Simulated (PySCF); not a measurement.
Gas-phase reaction: 3 GaCl₂ + CCl₃ = 3 GaCl₃ + C

Computed with PySCF (xtb for GFN2) and rigid-rotor harmonic-oscillator thermochemistry at 1 bar. † marks an energy on the PBE0/def2-TZVP geometry and frequencies; other levels use their own. MP2 and CCSD(T) freeze the core. Open shells (unrestricted): GaCl₂ (multiplicity 2), CCl₃ (multiplicity 2), C (multiplicity 3, electronic degeneracy 9); the rest are closed-shell singlets. GFN2 has no spin-polarisation term. Spin-orbit splitting is ignored; it lowers the true energy and changes the entropy of C. B3LYP is the form with VWN-RPA correlation. Ga: all electrons, no relativistic terms. GaCl₂: computed as isolated molecules; such fragments, hydroxides, amides, oligomers or adducts are transient or little studied in the gas. MP2 isn't extrapolated to the basis-set limit; its ΔH°(298 K) is -294.8 kJ in def2-SVP and -265.2 kJ in def2-TZVPP. CCSD(T) isn't extrapolated to the basis-set limit; its ΔH°(298 K) is -295.6 kJ in def2-SVP and -272.1 kJ in def2-TZVPP. The harmonic model lacks anharmonicity and excited electronic states, which grow with temperature; levels with a mode under 35 cm⁻¹ are left out. Soft modes under 120 cm⁻¹ make the harmonic entropy rough for GaCl₂.

| level | ΔE electronic, kJ | ΔH°(298 K), kJ | ΔS°(298 K), J/K | ΔG°(1200 K), kJ |
|---|---|---|---|---|
| B3LYP/def2-TZVP† | -157 | -158 | -74 | -83 |
| CCSD(T)/def2-SVP† | -295 | -296 | -74 | -220 |
| GFN2-xTB | 29 | 29 | -76 | 108 |
| HF/def2-TZVP† | -328 | -329 | -74 | -254 |
| MP2/def2-TZVPP† | -264 | -265 | -74 | -190 |
| PBE/def2-SVP | -101 | -101 | -74 | -25 |
| PBE0/def2-SVP† | -169 | -170 | -74 | -95 |
| PBE0/def2-TZVP | -152 | -153 | -74 | -78 |
| r2SCAN/def2-TZVP† | -164 | -164 | -74 | -89 |
| LDA/def2-TZVP† | -61 | -62 | -74 | 13 |
| ωB97M-V/def2-TZVP† | -211 | -212 | -74 | -137 |
ΔH° is lowest at HF/def2-TZVP† and highest at GFN2-xTB. No reference value is set beside these.
